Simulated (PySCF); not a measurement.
Gas-phase reaction: 4 GeHCl3 ⇌ GeH4 + 3 GeCl4

Method: PySCF energies plus ideal-gas RRHO corrections (1 bar). † marks an energy on the PBE0/def2-TZVP geometry and frequencies. MP2 freezes the core. All species are closed-shell singlets. Ge: all electrons, no relativistic terms. MP2 isn't extrapolated to the basis-set limit.

MP2/def2-TZVPP† gives ΔH°(298 K) = 15 kJ.

Problem. What do M06-2X/def2-TZVP†, LDA/def2-TZVP†, PBE0/def2-SVP† give?

Solution. M06-2X/def2-TZVP†: 32 kJ; LDA/def2-TZVP†: 19 kJ; PBE0/def2-SVP†: 23 kJ. For scale, ΔH°(298 K) is 15 kJ at this level, 22 kJ at ωB97M-V/def2-TZVP†, and runs from 6 to 64 kJ over the 20 levels computed.
